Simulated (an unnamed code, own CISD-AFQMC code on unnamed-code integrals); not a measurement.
BF, SMILES `[B]F` (lower singlet) (charge 0, multiplicity 1). This singlet lies 3.62 eV below the relaxed triplet at the level composite: frozen-core CCSD(T) with HF/cc-pV5Z and the correlation energy extrapolated as X^-3 from cc-pVQZ and cc-pV5Z, plus CCSDT(Q) minus CCSD(T) in cc-pVTZ // B3LYP-D3(BJ)/def2-TZVP (unnamed code).

Cartesian coordinates (Å):
```xyz
2

B      0.6325     0.0000     0.0000
F     -0.6325     0.0000     0.0000
```
Charge 0, multiplicity 1.

Frozen-core correlation energies in cc-pVDZ at a geometry from B3LYP-D3(BJ)/def2-TZVP, on an HF energy of -124.10750 Ha (<S^2> = 0.00). Wave-function levels are from the unnamed code, the walk from an own CISD-AFQMC code on the unnamed code integrals (time step 0.005/Ha, trial state from CCSD amplitudes, largest double 0.11).

| level | correlation energy (mHa) |
|---|---|
| MP2 | -249.8 |
| CCSD | -265.8 |
| CCSD(T) | -271.8 |
| CCSDTQ | -272.7 |

Problem. What correlation energy does phaseless AFQMC give, and where does it lie among these levels?

Solution. -272.6 ± 0.2 mHa (one standard error). AFQMC minus each level: MP2 -22.8 mHa, CCSD -6.7 mHa, CCSD(T) -0.8 mHa, CCSDTQ +0.1 mHa.
